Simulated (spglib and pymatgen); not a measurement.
This cell was written in a non-standard basis with a shifted origin.

```
CELL_PARAMETERS angstrom
      9.12496    -5.80638    -7.08576
      3.04166     5.80638    -7.08576
      6.08331     0.00000     0.00000
ATOMIC_POSITIONS crystal
  Cs 0.79294 0.02101 0.47566
  Cs 0.03156 0.78239 0.70830
  Cs 0.29294 0.52101 0.94692
  Cs 0.53156 0.28239 0.23704
  Mn 0.93764 0.37631 0.31659
  Mn 0.43764 0.87631 0.31659
  Mn 0.88686 0.42709 0.86737
  Mn 0.16225 0.15170 0.59198
  Mn 0.38686 0.92709 0.86737
  Mn 0.66225 0.65170 0.59198
  S  0.89240 0.61195 0.48389
  S  0.93210 0.19145 0.70007
  S  0.70200 0.42155 0.43017
  S  0.39240 0.11195 0.04937
  S  0.62250 0.88185 0.31927
  S  0.43210 0.69145 0.13459
  S  0.12250 0.38185 0.75379
  S  0.20200 0.92155 0.86469
```

Q: Determine the space group and list the independent atoms.

A: Orthorhombic, point group mmm, Pearson symbol oI36; the primitive cell holds 18 atoms. Sites, in one of the equivalent choices of origin:

Space group Ibam (No. 72); a = 6.083 Å, b = 11.613 Å, c = 14.172 Å, α = β = γ = 90.00°

```tsv
atom	site	symmetry	x	y	z
Cs	8j	..m	0.2356	0.1193	0.0000
Mn	4b	222	0.0000	0.5000	0.2500
Mn	8g	.2.	0.0000	0.2246	0.2500
S	16k	1	0.2173	0.3651	0.1548
```

The structure is the DFT-relaxed one (GGA, GGA+U or r2SCAN) of Materials Project entry mp-2884. By spglib and pymatgen, symprec 0.01 Å.
